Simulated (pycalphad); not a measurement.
**Effect of Cu content in Al-Mg-Cu**

All values are pycalphad results on the COST 507 light-alloy database (1999) (1 atm), not direct measurements. The database dates from 1999; later assessments differ in places, in temperatures and in the compounds included. Phase fractions are per mole of atoms.

```csv
alloy,liquidus (K),first solid,solidus (K),phases at 500 K
Al-0.1771Mg-2.941Cu (wt.%),925,fcc,861,"fcc 0.96, ALCU_THETA 0.04"
Al-0.1742Mg-5.806Cu (wt.%),917,fcc,818,"fcc 0.93, ALCU_THETA 0.07"
Al-0.1686Mg-11.22Cu (wt.%),902,fcc,817,"fcc 0.85, ALCU_THETA 0.15"
Al-0.1583Mg-21.07Cu (wt.%),?,fcc,817,?
Al-0.1493Mg-29.8Cu (wt.%),837,fcc,815,"fcc 0.54, ALCU_THETA 0.46, SPHASE under 0.01"
Al-0.1412Mg-37.59Cu (wt.%),835,ALCU_THETA,813,"ALCU_THETA 0.61, fcc 0.39, SPHASE under 0.01"
```

Fill in the missing entries.


- Al-0.1583Mg-21.07Cu (wt.%), liquidus (K): 871
- Al-0.1583Mg-21.07Cu (wt.%), phases at 500 K: fcc 0.70, ALCU_THETA 0.30, SPHASE under 0.01

Database names, with the compositions (at.%) that they take in these runs: ALCU_THETA: Al 67 Cu 32; SPHASE: Al 50 Mg 25 Cu 25.
